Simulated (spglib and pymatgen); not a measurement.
Space group P6/mmm (No. 191); a = b = 4.933 Å, c = 6.936 Å, α = β = 90.00°, γ = 120.00°

```
atom  site  symmetry       x       y       z
----  ----  --------  ------  ------  ------
Lu      1a     6/mmm  0.0000  0.0000  0.0000
Lu      1b     6/mmm  0.0000  0.0000  0.5000
Ni      2c      -6m2  0.3333  0.6667  0.0000
Ni      6i       2mm  0.5000  0.5000  0.2928
B       2d      -6m2  0.3333  0.6667  0.5000
```

**Question.** Which reflections appear in the electron diffraction pattern down [011]?

**Answer.** one of each Friedel pair, out to 0.95 1/Å (kinematic intensities, thin crystal, no double diffraction; above 0.5 % of the strongest):

```csv
hkl,g (1/Å),d (Å),I (%)
2 -1 1,0.430,2.324,5.1
1 1 -1,0.430,2.324,5.1
200,0.468,2.136,100
1 -2 2,0.498,2.010,86
2 -2 2,0.550,1.819,7.9
0 2 -2,0.550,1.819,7.9
3 -2 2,0.683,1.464,13
1 2 -2,0.683,1.464,13
300,0.702,1.424,13
2 -3 3,0.755,1.324,2.7
1 -3 3,0.755,1.324,2.7
4 -2 2,0.861,1.162,0.7
2 2 -2,0.861,1.162,0.7
400,0.936,1.068,27
4 -3 3,0.948,1.054,1.7
1 3 -3,0.948,1.054,1.7
```

Coordinates from mp-1101842 of the Materials Project (computed, not measured). Analysis: spglib and pymatgen, 0.01 Å.
